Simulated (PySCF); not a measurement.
Gas-phase reaction: Ge(CH3)4 + 6 O = GeH2 + 3 HCOOH + CH4

Method: PySCF energies plus ideal-gas RRHO corrections (1 bar). † marks an energy on the PBE0/def2-TZVP geometry and frequencies; other levels use their own. CCSD(T) freezes the core. 6-31G* has spherical d functions here. Open shells (unrestricted): O (multiplicity 3, electronic degeneracy 9); the rest are closed-shell singlets. Spin-orbit splitting is ignored; it lowers the true energy and changes the entropy of O. B3LYP is the form with VWN-RPA correlation. Ge: all electrons, no relativistic terms. GeH2: computed as isolated molecules; such fragments, hydroxides, amides, oligomers or adducts are transient or little studied in the gas. CCSD(T) isn't extrapolated to the basis-set limit. The harmonic model lacks anharmonicity and excited electronic states, which grow with temperature; levels with a mode under 35 cm⁻¹ are left out. Internal rotation in Ge(CH3)4, HCOOH is treated as a harmonic vibration of one conformer, which makes the entropy rough.

ΔH° and ΔS° at 298 K: B3LYP/6-31G* -2323 kJ, -198 J/K; BLYP/def2-TZVP† -2502 kJ, -197 J/K; CCSD(T)/def2-SVP† -2160 kJ, -197 J/K.

Task: With the heat capacities included, give log10 K (1 bar) at 800, 1400, 1800, 2000, 2500 K from B3LYP/6-31G*, BLYP/def2-TZVP†, CCSD(T)/def2-SVP†.

Result: 
| T (K) | B3LYP/6-31G* | BLYP/def2-TZVP† | CCSD(T)/def2-SVP† |
|---|---|---|---|
| 800 | 140.1 | 151.8 | 129.4 |
| 1400 | 73.8 | 80.5 | 67.7 |
| 1800 | 53.9 | 59.1 | 49.2 |
| 2000 | 46.9 | 51.6 | 42.7 |
| 2500 | 34.3 | 38.0 | 30.8 |
